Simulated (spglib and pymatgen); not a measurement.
Space group Pnma (No. 62); a = 5.5200 Å, b = 7.7747 Å, c = 5.4539 Å, α = 90.00°, β = 90.00°, γ = 90.00°

```
atom  site  symmetry       x       y       z
----  ----  --------  ------  ------  ------
Na      4c       .m.  0.0248  0.2500  0.0049
Ta      4b        -1  0.0000  0.0000  0.5000
O       8d         1  0.2892  0.0361  0.2903
O       4c       .m.  0.0147  0.7500  0.4294
```

### Question
What layers does a cut along (010) meet, and what is the surface unit cell?

### Answer
Surface mesh 5.454 Å × 5.520 Å, angle 90.0°, area 30.11 Å². The stacking repeats (up to a lateral shift) every 7.775 Å. Layers (atoms within 0.1 Å grouped), per mesh:

| layer | height (Å) | atoms | formal charge | gap to next (Å) |
|---|---|---|---|---|
| 1 | 0.00 | O2 | -4 | 0.28 |
| 2 | 0.28 | Ta2 | +10 | 0.28 |
| 3 | 0.56 | O2 | -4 | 1.66 |
| 4 | 2.22 | Na2 O2 | -2 | 1.66 |
| 5 | 3.89 | O2 | -4 | 0.28 |
| 6 | 4.17 | Ta2 | +10 | 0.28 |
| 7 | 4.45 | O2 | -4 | 1.66 |
| 8 | 6.11 | Na2 O2 | -2 | 1.66 |

With formal charges Na +1, Ta +5, O -2: every repeat unit of whole layers carries a dipole, Tasker type III (polar); the ideal cut needs charge compensation.

Coordinates from mp-3858 of the Materials Project (computed, not measured). Analysis: spglib and pymatgen, 0.01 Å.
